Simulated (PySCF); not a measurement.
Calculation: TPSSh-D3(BJ)/def2-TZVP // PBE-D3(BJ)/def2-SVP in PySCF. Isolated molecules, 0 K electronic values unless said otherwise. One relaxed conformer stands for a flexible species; it need not be the lowest. 

Reference species: [Zr(N(CH3)2)3(Br)] (neutral, multiplicity 1).

```json
{
 "HOMO–LUMO gap": "5.05 eV",
 "mean_distance_from_the_central_atom_to_its_bonded_neighbours": "2.495 Å",
 "HOMO": "-5.82 eV",
 "coordination_number": "7"
}
```

After one change: the HOMO–LUMO gap falls by 0.70 eV; the mean distance from the central atom to its bonded neighbours stays essentially unchanged; the HOMO decreases by 0.37 eV; the coordination number decreases by 1.

Task: Name the change that produced these shifts. The new species is one of these.
A. [Zr(N(CH3)2)2(Br)2]
B. [Zr(N(CH3)2)(Br)3]
C. [Zr(Br)4]

Result: A, [Zr(N(CH3)2)2(Br)2]
